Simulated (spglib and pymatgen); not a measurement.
**Nd2FeCo3Si4: a form to analyse**

The cell below is in an arbitrary setting: basis, origin, orientation and order of atoms are not standard.

```
Nd2FeCo3Si4
1.0
    0.00000    -3.96350     9.97687
    3.96350    -3.96350     9.97687
    0.00000     0.00000     9.97687
Co Fe Nd Si
3 1 2 4
Direct
  0.89201   0.64991   0.85293
  0.89201   0.14991   0.35293
  0.89201   0.14991   0.85293
  0.89201   0.64991   0.35293
  0.39201   0.14991   0.60110
  0.39201   0.64991   0.60476
  0.39201   0.14991   0.96985
  0.39201   0.14991   0.23946
  0.39201   0.64991   0.96640
  0.39201   0.64991   0.23601
```

Question: Find the space group, the conventional cell and the occupied Wyckoff positions.

Answer: Tetragonal, point group -42m, Pearson symbol tP10; the primitive cell holds 10 atoms. Sites, in one of the equivalent choices of origin:

Space group P-4m2 (No. 115); a = b = 3.963 Å, c = 9.977 Å, α = β = γ = 90.00°

| atom | site | symmetry | x | y | z |
|---|---|---|---|---|---|
| Nd | 2g | 2mm. | 0.0000 | 0.5000 | 0.2482 |
| Fe | 1b | -4m2 | 0.5000 | 0.5000 | 0.0000 |
| Co | 1d | -4m2 | 0.0000 | 0.0000 | 0.5000 |
| Co | 1a | -4m2 | 0.0000 | 0.0000 | 0.0000 |
| Co | 1c | -4m2 | 0.5000 | 0.5000 | 0.5000 |
| Si | 2g | 2mm. | 0.5000 | 0.0000 | 0.1135 |
| Si | 2g | 2mm. | 0.5000 | 0.0000 | 0.3831 |

The structure is the DFT-relaxed one (GGA, GGA+U or r2SCAN) of Materials Project entry mp-1220524. (spglib and pymatgen; tolerance 0.01 Å.)
